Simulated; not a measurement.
The structure below was handed to an optimiser as a first guess. [Al(Me)2(OH)]+, start shape: trigonal planar.

```xyz
11

Al     0.4460     0.0026    -0.0038
C     -0.5537    -1.7290    -0.0038
H      0.0163    -2.5159    -0.5036
H     -1.5216    -1.6687    -0.5044
H     -0.7337    -2.0850     1.0146
C     -0.5533     1.7334    -0.0038
H     -0.0984     2.4559    -0.6855
H     -0.5356     2.1969     0.9861
H     -1.6000     1.6289    -0.2928
O      2.0932     0.0026    -0.0038
H      3.0408    -0.0218     0.0007
```
Charge +1, spin multiplicity 2.

Q: Does this structure survive relaxation with PBE0/def2-TZVP, unrestricted, and what comes out?

A: After 29 energy evaluations the energy has fallen by 0.397 eV and the intended bonds are there, in a shape that is trigonal planar. The end point (C1): not proven a minimum (small imaginary modes left: 35i cm⁻¹).

Final distances Al1–C2 1.996 Å, Al1–C6 2.075 Å, Al1–O10 1.616 Å; angles at Al1 105, 121, 133°.

At the end point <S²> = 0.76. Bonds are judged by distance (1.2 times the sum of covalent radii, 1.32 for bridging hydrogen, 1.5 where pieces are held stiffly; atoms across a flat four-ring of two O, N, S or halogen bridges, and doubly bridged s-block atoms, are not joined).
